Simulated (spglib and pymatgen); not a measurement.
**Er₆MnSb₂: one structure**

A powder of Er6MnSb2 is hexagonal.

Simulated powder pattern, Cu Kα1, λ = 1.54056 Å (kinematic, ideal powder, no thermal factors, no anomalous dispersion; the 18 strongest lines at most, above 1 %, up to 2θ = 90°):

```csv
2θ (°),I/Imax (%)
30.35,100
33.02,60
34.06,61
38.79,22
40.10,24
41.76,24
47.04,7.1
51.83,18
54.94,32
57.01,5.9
58.31,13
61.90,23
65.04,12
69.22,9.6
70.71,6.6
75.50,6.3
82.34,6.2
86.57,5.7
```

Question: What lattice and cell parameters give these lines?

Answer: Centring P, a = 8.036 Å, b = 8.036 Å, c = 4.322 Å, α = 90.00°, β = 90.00°, γ = 120.00°. Lines: 30.35° (1 1 -2 1), 33.02° (2 0 -2 1), 34.06° (2 1 -3 0), 38.79° (3 0 -3 0), 40.10° (2 1 -3 1), 41.76° (0002), 47.04° (3 1 -4 0), 51.83° (3 1 -4 1), 54.94° (2 1 -3 2), 57.01° (4 0 -4 1), 58.31° (3 0 -3 2), 61.90° (3 2 -5 1), 65.04° (4 1 -5 1), 69.22° (1 1 -2 3), 70.71° (2 0 -2 3), 75.50° (4 2 -6 1), 82.34° (5 0 -5 2), 86.57° (4 2 -6 2). The structure behind the pattern has space group P-62m (No. 189); the lines alone need not fix it.

The structure is the DFT-relaxed one (GGA, GGA+U or r2SCAN) of Materials Project entry mp-1205843. By spglib and pymatgen, symprec 0.01 Å.
